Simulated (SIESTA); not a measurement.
**A self-consistent single point of a (111) slab of ZrO2 (cut from a parent of space group no. 225; 6 atoms in the cell) with SIESTA**

Method of the run: GGA PBE, numerical atomic orbitals TZP, PseudoDojo PBE standard norm-conserving potentials (rewritten from UPF to PSML) (SIESTA).

This input was run:

```
# files in the folder: O.psml Zr.psml (PseudoDojo PBE standard)
SystemName  ZrO2
SystemLabel ZrO2

NumberOfAtoms                6
NumberOfSpecies              2
%block ChemicalSpeciesLabel
  1 8 O
  2 40 Zr
%endblock ChemicalSpeciesLabel
LatticeConstant              1.0 Bohr
%block LatticeVectors
     6.835458756    0.000000000    0.000000000
     3.417730323    5.919682359    0.000000000
     0.000000000    0.000000000   34.827837670
%endblock LatticeVectors
AtomicCoordinatesFormat      Ang
%block AtomicCoordinatesAndAtomicSpecies
     1.808582858    1.044185956    6.999990812  1
     0.000000000    0.000000000    8.476702414  1
     3.617171142    2.088375044    9.953395586  1
     1.808582858    1.044185956   11.430107188  1
     3.617171142    2.088375044    7.738300538  2
     0.000000000    0.000000000   10.691686882  2
%endblock AtomicCoordinatesAndAtomicSpecies

XC.functional                GGA
XC.authors                   PBE
PAO.BasisSize                TZP
PAO.EnergyShift              0.01 Ry
MeshCutoff                   300 Ry
%block kgrid.MonkhorstPack
    4   0   0  0.0
    0   4   0  0.0
    0   0   1  0.0
%endblock kgrid.MonkhorstPack
OccupationFunction           FD
ElectronicTemperature        0.01 eV

MaxSCFIterations             150
SCF.Mixer.Method             Pulay
SCF.Mixer.Weight             0.2
SCF.Mixer.History            8
SCF.DM.Tolerance             1.0E-05
Diag.ParallelOverK           true
WriteForces                  true
Charge.Mulliken              end
```

Output (repeated stretches shortened):

```
reinit: Reading from file input.fdf

reinit: System Name: ZrO2
reinit: System Label: ZrO2

coor:   Atomic-coordinates input format  =     Cartesian coordinates
coor:                                          (in Angstroms)

siesta: Atomic coordinates (Bohr) and species
siesta:      3.41773   1.97323  13.22807  1        1
siesta:      0.00000   0.00000  16.01865  1        2
siesta:      6.83546   3.94646  18.80919  1        3
siesta:      3.41773   1.97323  21.59977  1        4
siesta:      6.83546   3.94646  14.62327  2        5
siesta:      0.00000   0.00000  20.20436  2        6

siesta: System type = slab

initatomlists: Number of atoms, orbitals, and projectors:      6   118    88

siesta: ******************** Simulation parameters ****************************
redata: Spin configuration                          = none
redata: Time-Reversal Symmetry                      = T
redata: Number of Atomic Species                    =        2
redata: Mesh Cutoff                                 =   300.0000 Ry
redata: Net charge of the system                    =     0.0000 |e|
redata: Min. number of SCF Iter                     =        0
redata: Max. number of SCF Iter                     =      150
redata: SCF convergence failure will abort job
redata: SCF mix quantity                            = Hamiltonian
redata: Mix DM or H after convergence               =   F
redata: Recompute H after scf cycle                 =   F
redata: Mix DM in first SCF step                    =   T
redata: No kicks to SCF
redata: DM Mixing Weight for Kicks                  =     0.5000
redata: Require Harris convergence for SCF          =   F
redata: Harris energy tolerance for SCF             =     0.000100 eV
redata: Require DM convergence for SCF              =   T
redata: DM tolerance for SCF                        =     0.000010
redata: Require EDM convergence for SCF             =   F
   [... lines left out ...]
diag: Parallel distribution                         =     1 x     1
diag: Used triangular part                          = Lower
diag: Absolute tolerance                            =  0.100E-15
diag: Orthogonalization factor                      =  0.100E-05
diag: Memory factor                                 =  1.0000

superc: Internal auxiliary supercell:     7 x     7 x     1  =      49
superc: Number of atoms, orbitals, and projectors:    294   5782   4312

                        Single-point calculation

superc: Internal auxiliary supercell:     7 x     7 x     1  =      49
superc: Number of atoms, orbitals, and projectors:    294   5782   4312

outcell: Unit cell vectors (Ang):
        3.617169    0.000000    0.000000
        1.808585    3.132561    0.000000
        0.000000    0.000000   18.430098

outcell: Cell vector modules (Ang)   :    3.617169    3.617170   18.430098
outcell: Cell angles (23,13,12) (deg):     90.0000     90.0000     60.0000
outcell: Cell volume (Ang**3)        :    208.8315
new_DM -- step:     1
Initializing Density Matrix...

Attempting to read DM from file... Failed...
DM filled with atomic data:

InitMesh: MESH = 36 x 36 x 200 = 259200
InitMesh: Mesh cutoff (required, used) =   300.000   325.467 Ry

stepf: Fermi-Dirac step function
        iscf     Eharris(eV)        E_KS(eV)     FreeEng(eV)     dDmax    Ef(eV) dHmax(eV)
   scf:    1    -4527.965762    -4549.215166    -4549.215166  1.823632 -4.936797 10.948143
   scf:    2    -4567.620448    -4560.054243    -4560.054243  0.197932 -5.930001  3.999025
   scf:    3    -4562.403204    -4562.223428    -4562.223428  0.158138 -3.817732  1.068978
   scf:    4    -4562.095983    -4562.245421    -4562.245421  0.038820 -3.902857  0.934939
   scf:    5    -4559.243772    -4561.346366    -4561.346366  0.123069 -4.666898  2.875101
   scf:    6    -4562.529826    -4562.003588    -4562.003588  0.036067 -4.482113  1.641844
   [... 3 lines left out ...]
   scf:   10    -4562.338404    -4562.338252    -4562.338252  0.001645 -4.138306  0.009338
   scf:   11    -4562.338269    -4562.338262    -4562.338262  0.000258 -4.135948  0.002913
   scf:   12    -4562.338264    -4562.338263    -4562.338263  0.000068 -4.135210  0.000868
   scf:   13    -4562.338263    -4562.338263    -4562.338263  0.000023 -4.134997  0.000130
   scf:   14    -4562.338263    -4562.338263    -4562.338263  0.000008 -4.134960  0.000018
SCF Convergence by DM+H criterion
max |DM_out - DM_in|         :     0.0000077633
max |H_out - H_in|      (eV) :     0.0000180110
SCF cycle converged after 14 iterations

Using DM_out to compute the final energy and forces

siesta: E_KS(eV) =            -4562.3383

siesta: E_KS - E_eggbox =     -4562.3383

siesta: Atomic forces (eV/Ang):
     1   -0.000058   -0.000032   -0.511797
     2    0.000185    0.000109    0.773746
     3   -0.000215   -0.000126   -0.775375
     4    0.000084    0.000047    0.510936
     5    0.000062    0.000034    1.090131
     6   -0.000059   -0.000033   -1.087734
   Tot    0.000000    0.000001   -0.000094
   Max    1.090131
   Res    0.476936    sqrt( Sum f_i^2 / 3N )
   Max    1.090131    constrained

Stress tensor Voigt[x,y,z,yz,xz,xy] (kbar):       59.16       59.14       16.31        0.00        0.00        0.01
(Free)E + p*V (eV/cell)    -4568.1864
Target enthalpy (eV/cell)    -4562.3383

siesta: Program's energy decomposition (eV):
siesta: Ebs     =      -993.308249
siesta: Eions   =      6865.597094
siesta: Ena     =      1277.809287
siesta: Ekin    =      1976.814628
siesta: Enl     =         6.752330
siesta: Eso     =         0.000000
siesta: Edftu   =         0.000000
siesta: DEna    =        37.132535
siesta: DUscf   =         3.646225
siesta: DUext   =         0.000000
siesta: Ex      =      -931.360496
siesta: Ec      =       -67.535677
siesta: Exc     =      -998.896173
siesta: Eharris =     -4562.338263
siesta: Etot    =     -4562.338263
siesta: FreeEng =     -4562.338263

siesta: Atomic forces (eV/Ang):
siesta:      1   -0.000058   -0.000032   -0.511797
siesta:      2    0.000185    0.000109    0.773746
siesta:      3   -0.000215   -0.000126   -0.775375
siesta:      4    0.000084    0.000047    0.510936
siesta:      5    0.000062    0.000034    1.090131
siesta:      6   -0.000059   -0.000033   -1.087734
siesta: ----------------------------------------
siesta:    Tot    0.000000    0.000001   -0.000094

siesta: Stress tensor (static) (eV/Ang**3):
siesta:     0.036922    0.000009    0.000001
siesta:     0.000009    0.036911    0.000000
siesta:     0.000001    0.000000    0.010180

   [... lines left out ...]
siesta: Cell volume =        208.831487 Ang**3
siesta:         -44.86780294        -39.50987527  kBar
   [... lines left out ...]
   4  6.496   1.537  -0.184   0.383   1.395   1.705   1.395  -0.334  -0.344
             -0.334   0.491   0.271   0.491   0.006   0.004   0.004   0.004

              0.006

Species: Zr
Atom  Qatom  Qorb
               4s      5s      5s      5s      4py     4pz     4px     5py
               5pz     5px     4dxy    4dyz    4dz2    4dxz    4dx2-y2 4dxy
               4dyz    4dz2    4dxz    4dx2-y2 4dxy    4dyz    4dz2    4dxz
               4dx2-y2
   5 10.921   1.952   0.296  -0.391   0.593   1.971   1.973   1.971   0.228
              0.248   0.228   0.423   0.345   0.383   0.345   0.423   0.063

              0.018   0.134   0.018   0.063  -0.092  -0.017  -0.150  -0.017

             -0.092
   6 10.921   1.952   0.296  -0.391   0.593   1.971   1.973   1.971   0.228
              0.248   0.228   0.423   0.345   0.383   0.345   0.423   0.063

              0.018   0.134   0.018   0.063  -0.092  -0.017  -0.150  -0.017

             -0.092

mulliken: Qtot =       48.000

Mulliken Atomic Populations:
Atom #   charge [q] valence [e]  Species
     1    -0.495653    6.495653  O
     2    -0.583739    6.583739  O
     3    -0.583722    6.583722  O
     4    -0.495643    6.495643  O
     5     1.079383   10.920617  Zr
     6     1.079374   10.920626  Zr
 Total    -0.000000

siesta: Electric dipole (a.u.)  =   -0.000000   -0.000000   -0.000245
siesta: Electric dipole (Debye) =   -0.000000   -0.000000   -0.000624
```

The run converged in 14 iterations.

The starting cell has typed, rounded lattice constants, without a prior relaxation at this level. The slab is cut from that crystal, and its faces are unrelaxed. Its lattice was rescaled by up to half a per cent. Spin polarisation is off, though cut faces can carry moments; a gap of a slab can lie between surface states. Values carry the incompleteness of an atom-centred basis. Forces in this geometry exceed 1 eV/Å.
